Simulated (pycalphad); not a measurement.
# Freezing of Mg-Al-Cu alloys with rising Cu

CALPHAD calculation (pycalphad, COST 507 light-alloy database (1999)), 1 atm. These are 1990s assessments: newer ones move some temperatures and phases. Phase fractions are per mole of atoms.

Scheil-Gulliver runs (no diffusion in the solid, steps of 2 K) beside full equilibrium.

```tsv
alloy	liquidus (K)	Scheil, half solid (K)	Scheil, 80 % solid (K)	Scheil, invariant end (K)	liquid left at that end	equilibrium solidus (K)
Mg-6.45Al-1Cu (at.%)	880	850	763	698	0.06	751
Mg-6.45Al-1.99Cu (at.%)	873	837	766	698	0.04	763
Mg-6.45Al-2.99Cu (at.%)	866	823	774	698	0.03	771
```
